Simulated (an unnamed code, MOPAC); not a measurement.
Isomers of C3H3NO: 1 is o1ccnc1, 2 is c1cnoc1; one conformer of each (the lowest of an xTB search), B3LYP-D3(BJ)/def2-TZVP minima.
Isomer 1 (charge 0, multiplicity 1):
```xyz
8

C     -0.90711    -0.41621     0.23990
C     -0.58270     0.79363    -0.26385
O      0.77902     0.84097    -0.39650
C      1.20156    -0.36884     0.04469
N      0.25591    -1.15256     0.43260
H     -1.87846    -0.81373     0.47783
H     -1.13097     1.66783    -0.56231
H      2.26275    -0.55110     0.02764
```
Isomer 2 (charge 0, multiplicity 1):
| atom | x (Å) | y (Å) | z (Å) |
|---|---|---|---|
| C | 0.0088 | 0.7325 | -0.2674 |
| C | 1.0836 | -0.1437 | 0.0401 |
| N | 0.6682 | -1.3044 | 0.4683 |
| O | -0.7249 | -1.2258 | 0.4555 |
| C | -1.0862 | -0.0118 | 0.0167 |
| H | 0.0510 | 1.7414 | -0.6360 |
| H | 2.1447 | 0.0356 | -0.0374 |
| H | -2.1451 | 0.1764 | -0.0399 |

No zero-point or thermal terms.

Correlated levels freeze the cores. The state that PM6, PM7 reach isn't checked; PM7 holds dispersion and hydrogen-bond terms.

Programs: unnamed code (Gaussian orbitals); MOPAC for PM6, PM7 (differences of heats of formation).

What is the computed electronic energy of isomer 2 less that of isomer 1 (MP2/cc-pVTZ)?

23.7 kcal/mol

Give the electronic energy of isomer 2 less that of isomer 1 at the level PM7.

22.2 kcal/mol

What electronic energy of isomer 2 less that of isomer 1 does PM6 give?

24.4 kcal/mol

The unnamed code is an electronic-structure program.
